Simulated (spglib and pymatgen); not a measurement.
Total pair distribution g(r) of the ideal crystal, all pairs weighted alike, broadened by a Gaussian of σ = 0.08 Å:

| r (Å) | g(r) |
|---|---|
| 2.4 | 0.00 |
| 2.5 | 0.01 |
| 2.6 | 0.20 |
| 2.7 | 1.89 |
| 2.8 | 5.28 |
| 2.9 | 4.99 |
| 3.0 | 2.00 |
| 3.1 | 0.33 |
| 3.2 | 0.06 |
| 3.3 | 0.30 |
| 3.4 | 0.50 |
| 3.5 | 0.66 |
| 3.6 | 1.19 |
| 3.7 | 1.48 |
| 3.8 | 1.71 |
| 3.9 | 1.52 |
| 4.0 | 1.16 |
| 4.1 | 1.27 |
| 4.2 | 1.11 |
| 4.3 | 0.70 |
| 4.4 | 0.60 |
| 4.5 | 0.53 |
| 4.6 | 0.30 |
| 4.7 | 0.54 |
| 4.8 | 0.75 |
| 4.9 | 0.70 |
| 5.0 | 0.62 |
| 5.1 | 0.62 |
| 5.2 | 0.76 |
| 5.3 | 1.00 |
| 5.4 | 1.34 |
| 5.5 | 1.46 |
| 5.6 | 0.98 |
| 5.7 | 0.83 |
| 5.8 | 1.13 |
| 5.9 | 0.99 |
| 6.0 | 0.79 |

### Question
Which structure gives this pair distribution?
A. Nb2Te6I, P2₁/c (No. 14), a = 9.3839 Å, b = 14.0793 Å, c = 9.7710 Å, α = γ = 90.00°, β = 112.61°
B. Nb2CuTe4, Pm (No. 6), a = 6.7681 Å, b = 3.6838 Å, c = 7.3433 Å, α = γ = 90.00°, β = 107.28°
C. Nb3GeTe6, Pnma (No. 62), a = 6.5237 Å, b = 14.6043 Å, c = 11.7141 Å, α = β = γ = 90.00°
D. Nb4SiTe4, Pbam (No. 55), a = 10.9713 Å, b = 19.0343 Å, c = 4.8610 Å, α = β = γ = 90.00°

### Answer
C, Nb3GeTe6, Pnma (No. 62), a = 6.5237 Å, b = 14.6043 Å, c = 11.7141 Å, α = β = γ = 90.00°

Other candidates: Nb2Te6I, DFT-relaxed, Materials Project mp-28745; Nb2CuTe4, DFT-relaxed, Materials Project mp-1220695; Nb4SiTe4, DFT-relaxed, Materials Project mp-1232409.

Structure: Materials Project mp-28754, relaxed with DFT. (spglib and pymatgen; tolerance 0.01 Å.)
